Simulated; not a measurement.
Level of theory: frozen-core CCSD(T)/cc-pVTZ // CAM-B3LYP-D3(BJ)/def2-TZVP.

Input for the program:
```yaml
crystal:
  periodic: [false, false, false]
  atoms:
    - { symbol: B, position_ang: [2.752448, 0.36541, -0.136267] }
    - { symbol: C, position_ang: [1.363917, 0.19822, 0.529464] }
    - { symbol: C, position_ang: [0.149206, 0.018196, -0.373064] }
    - { symbol: C, position_ang: [-1.159733, -0.148373, 0.383863] }
    - { symbol: C, position_ang: [-2.360551, -0.325218, -0.531715] }
    - { symbol: H, position_ang: [3.719783, 0.526218, 0.544879] }
    - { symbol: H, position_ang: [2.893829, 0.333841, -1.322171] }
    - { symbol: H, position_ang: [1.452409, -0.647458, 1.229024] }
    - { symbol: H, position_ang: [1.219814, 1.052241, 1.207573] }
    - { symbol: H, position_ang: [0.067785, 0.876787, -1.046685] }
    - { symbol: H, position_ang: [0.304487, -0.850499, -1.020113] }
    - { symbol: H, position_ang: [-1.078628, -1.009028, 1.054875] }
    - { symbol: H, position_ang: [-1.313558, 0.722422, 1.028504] }
    - { symbol: H, position_ang: [-2.481976, 0.53721, -1.190008] }
    - { symbol: H, position_ang: [-3.284452, -0.442722, 0.035401] }
    - { symbol: H, position_ang: [-2.244781, -1.207245, -1.164595] }
basis:
  gaussian: { orbitals: cc-pVTZ }
correlation:
  method: ccsd_t
```

Output:

```
Functional definition: HF
1696 factors; integrals over basis functions are off by at most 1.1e-3 eV
mean field evaluation 1: about -4964.7460 eV, gradient 3.7e1 eV
mean field evaluation 2: about -4964.9603 eV, gradient 3.7e1 eV
mean field evaluation 4: about -4968.9301 eV, gradient 4.0e0 eV
mean field evaluation 8: about -4968.9884 eV, gradient 2.1e-1 eV
mean field evaluation 16: about -4968.1842 eV, gradient 1.4e1 eV
mean field -4968.98855560 eV, -182.6069613169 hartree, gradient 2.5e-6 eV, S^2 0.000000; 0 other end points of the search recorded, 0 dependent functions left out
5 core orbitals not correlated
reference -4968.98855560 eV, -182.6069613169 hartree; 15, 15 occupied and 284, 284 virtual orbitals, 1696 factors
second order -22.04648051 eV of doubles, -0.00000000 eV of singles
cycle   1  -23.11212573 eV  change    -1.1e0 eV  update   8.9e-2
cycle   2  -23.67924726 eV  change   -5.7e-1 eV  update   2.5e-2
cycle   3  -23.74703742 eV  change   -6.8e-2 eV  update   9.0e-3
cycle   4  -23.74414377 eV  change    2.9e-3 eV  update   2.2e-3
cycle   5  -23.74426544 eV  change   -1.2e-4 eV  update   8.4e-4
cycle   6  -23.74419786 eV  change    6.8e-5 eV  update   2.8e-4
cycle   7  -23.74411100 eV  change    8.7e-5 eV  update   9.6e-5
cycle   8  -23.74410683 eV  change    4.2e-6 eV  update   3.7e-5
perturbative correction -0.88832629 eV, -0.0326453891 hartree
Total energy: -4993.62098872 eV, -183.5121865374 hartree
```

Cost: about 29 core-minutes (a rough figure).
